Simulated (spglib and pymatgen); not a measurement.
# MgPd3: one structure

```cif
data_MgPd3
_chemical_formula_sum 'Mg1 Pd3'
_space_group_name_H-M_alt 'Pm-3m'
_space_group_IT_number 221
_space_group_name_Hall '-P 4 2 3'
_cell_length_a 3.93603
_cell_length_b 3.93603
_cell_length_c 3.93603
_cell_angle_alpha 90.000
_cell_angle_beta 90.000
_cell_angle_gamma 90.000
loop_
_atom_site_label
_atom_site_type_symbol
_atom_site_symmetry_multiplicity
_atom_site_Wyckoff_symbol
_atom_site_fract_x
_atom_site_fract_y
_atom_site_fract_z
_atom_site_occupancy
Mg1 Mg 1 a 0.00000 0.00000 0.00000 1
Pd1 Pd 3 c 0.00000 0.50000 0.50000 1
```

Compute the powder pattern for Cu Kα radiation (λ = 1.54184 Å).

Simulated powder pattern, Cu Kα, λ = 1.54184 Å (kinematic, ideal powder, no thermal factors, no anomalous dispersion; the 30 strongest lines at most, above 1 %, up to 2θ = 90°):

```tsv
2θ (°)	I/Imax (%)	hkl
22.59	19	(100)
32.16	15	(110)
39.66	100	(111)
46.12	48	(200)
51.95	7.3	(210)
57.34	5.4	(211)
67.28	29	(220)
71.97	3.3	(221)+(300)
76.54	2.3	(310)
81.02	34	(311)
85.45	10	(222)
89.85	1.6	(320)
```

Coordinates from mp-7753 of the Materials Project (computed, not measured). Analysis: spglib and pymatgen, 0.01 Å.
